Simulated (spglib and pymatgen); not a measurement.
Er5(In2Pt)2: orthorhombic, a = 7.9632 Å, b = 18.0080 Å, c = 3.6196 Å, α = 90.00°, β = 90.00°, γ = 90.00°.

Problem. Compute d for (312) and (2 0 -1) and their interplanar angle.

Solution. d(312) = 1.490 Å, d(2 0 -1) = 2.678 Å, angle between normals 103.4°; both lie in the zone [-1 7 -2].

Problem. Give the spacings of the planes (-1 3 0) and (3 -1 2) and the angle between them.

Solution. d(-1 3 0) = 4.793 Å, d(3 -1 2) = 1.490 Å, angle between normals 113.8°; both lie in the zone [3 1 -4].

Problem. Compute d for (2 -1 3) and (-2 3 3) and their interplanar angle.

Solution. d(2 -1 3) = 1.152 Å, d(-2 3 3) = 1.134 Å, angle between normals 36.6°; both lie in the zone [-3 -3 1].

Coordinates from mp-1213169 of the Materials Project (computed, not measured). By spglib and pymatgen, symprec 0.01 Å.
